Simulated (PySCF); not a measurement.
Gas-phase reaction: AlBr + H2 = HBr + AlH

Method: PySCF energies plus ideal-gas RRHO corrections (1 bar). 'Table' is the NASA 1993 thermochemical table (part measured, part estimated). After a fit of one offset per element over all species, the range-separated, M06-2X, PBE0/def2-QZVP and CCSD(T)/def2-TZVPP enthalpies, where run, lie to one side of the table for AlBr (-34 kJ/mol), AlH (-36 kJ/mol): a fault of the table's entry, another state or a shared error of the levels is possible; this was not checked at source. † marks an energy on the PBE0/def2-TZVP geometry and frequencies; other levels use their own. MP2 freezes the core. All species are closed-shell singlets. Br: all electrons, no relativistic terms. MP2 isn't extrapolated to the basis-set limit. The table's entry may be an old estimate for AlBr, AlH (not checked at source).

MP2/def2-TZVPP† gives ΔH°(298 K) = 214.5 kJ.

Problem. What does PBE/def2-SVP give, and where does the table lie?

Solution. PBE/def2-SVP: 202.4 kJ. Table: 207.1 kJ.
